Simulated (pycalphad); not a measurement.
CALPHAD calculation (pycalphad, COST 507 light-alloy database (1999)), 1 atm. The data set is of 1999 and partly superseded. Phase fractions are per mole of atoms.

**Question.** Give the equilibrium state of Al-4.96W (at.%) at 750 K.

**Answer.** 
```
T = 750.00 K, P = 101325 Pa, N = 1 mol of atoms
G = -30363 J/mol, H = 9166 J/mol, S = 52.71 J/(mol K)  (SER reference)
chemical potentials (J/mol): Al -27473, W -85742
phase             fraction      x(Al)       x(W)
AL12W               0.6445     0.9231     0.0769
FCC_A1              0.3555     0.9999   5.69e-05
```

**Question.** Give the equilibrium state of Al-4.96W (at.%) at 1475 K.

**Answer.** 
```
T = 1475.00 K, P = 101325 Pa, N = 1 mol of atoms
G = -81845 J/mol, H = 43219 J/mol, S = 84.79 J/(mol K)  (SER reference)
chemical potentials (J/mol): Al -81122, W -95706
phase             fraction      x(Al)       x(W)
LIQUID              0.8987     0.9673     0.0327
AL4W                0.1013     0.8000     0.2000
```

Database names, with the compositions (at.%) that they take in these runs: AL4W: Al 80 W 20; AL12W: Al 92 W 8. FCC_A1 is fcc.
